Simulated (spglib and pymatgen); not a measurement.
Space group Pnnm (No. 58); a = 7.1135 Å, b = 7.2957 Å, c = 3.8616 Å, α = β = γ = 90.00°

| atom | site | symmetry | x | y | z |
|---|---|---|---|---|---|
| Er | 2a | ..2/m | 0.0000 | 0.0000 | 0.0000 |
| Fe | 4g | ..m | 0.4129 | 0.1457 | 0.0000 |
| Fe | 4g | ..m | 0.1436 | 0.4051 | 0.0000 |
| Ge | 4g | ..m | 0.2203 | 0.2112 | 0.5000 |

Problem. Do the factor-group analysis of the Γ-point phonons.

Solution. Point group mmm, 14 atoms in the primitive cell, 42 modes. Γ = 6Ag + 6B1g + 3B2g + 3B3g + 4Au + 4B1u + 8B2u + 8B3u. Acoustic: B1u + B2u + B3u. IR active: 3B1u + 7B2u + 7B3u. Raman active: 6Ag + 6B1g + 3B2g + 3B3g. Silent: 4Au. (Labels as in phonopy's character tables, standard setting.)

Problem. State what symmetry allows for the dielectric, piezoelectric and elastic tensors.

Solution. 
```
Item                                                                                   Result
------------------------  -------------------------------------------------------------------
Point group                                                                               mmm
Centre of inversion                                                                       yes
Chiral (Sohncke) group                                                                     no
Spontaneous polarisation                                                            forbidden
Dielectric tensor                                       3 independent; non-zero ε11, ε22, ε33
Piezoelectric tensor                                                                 all zero
Elastic tensor            9 independent; non-zero C11, C12, C13, C22, C23, C33, C44, C55, C66
```

(Cartesian frame: a along x, b in the xy plane; Voigt indices.)

The structure is the DFT-relaxed one (GGA, GGA+U or r2SCAN) of Materials Project entry mp-20480. (spglib and pymatgen; tolerance 0.01 Å.)
